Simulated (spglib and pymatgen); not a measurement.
**Li5Ni9P7 structure problem**

```
CELL_PARAMETERS angstrom
      8.94031     0.00000     0.00000
     -4.47016     7.74254     0.00000
      0.00000     0.00000     3.61352
ATOMIC_POSITIONS crystal
  Li 0.55350 0.11820 0.50000
  Li 0.56470 0.44650 0.50000
  Li 0.88180 0.43530 0.50000
  Li 0.00000 0.00000 0.00000
  Li 0.33333 0.66667 0.50000
  Ni 0.37780 0.21360 0.00000
  Ni 0.83580 0.62220 0.00000
  Ni 0.78640 0.16420 0.00000
  Ni 0.29340 0.90460 0.00000
  Ni 0.61120 0.70660 0.00000
  Ni 0.09540 0.38880 0.00000
  Ni 0.22880 0.28700 0.50000
  Ni 0.05820 0.77120 0.50000
  Ni 0.71300 0.94180 0.50000
  P  0.25280 0.04660 0.50000
  P  0.79380 0.74720 0.50000
  P  0.95340 0.20620 0.50000
  P  0.66667 0.33333 0.00000
  P  0.54450 0.90990 0.00000
  P  0.36540 0.45550 0.00000
  P  0.09010 0.63460 0.00000
```

Problem. Convert this structure to an XYZ file.

Solution. 
```xyz
21
Lattice="8.9403 0.0000 0.0000 -4.4702 7.7425 0.0000 0.0000 0.0000 3.6135" Properties=species:S:1:pos:R:3 pbc="T T T"
Li     4.4201     0.9152     1.8068
Li     3.0527     3.4570     1.8068
Li     5.9377     3.3703     1.8068
Li     0.0000     0.0000     0.0000
Li     0.0000     5.1617     1.8068
Ni     2.4228     1.6538     0.0000
Ni     4.6910     4.8174     0.0000
Ni     6.2967     1.2713     0.0000
Ni    -1.4206     7.0039     0.0000
Ni     2.3057     5.4709     0.0000
Ni    -0.8851     3.0103     0.0000
Ni     0.7626     2.2221     1.8068
Ni    -2.9271     5.9710     1.8068
Ni     2.1644     7.2919     1.8068
P      2.0518     0.3608     1.8068
P      3.7567     5.7852     1.8068
P      7.6019     1.5965     1.8068
P      4.4702     2.5808     0.0000
P      0.8006     7.0449     0.0000
P      1.2306     3.5267     0.0000
P     -2.0312     4.9134     0.0000
```

The structure is the DFT-relaxed one (GGA, GGA+U or r2SCAN) of Materials Project entry mp-1211138. By spglib and pymatgen, symprec 0.01 Å.
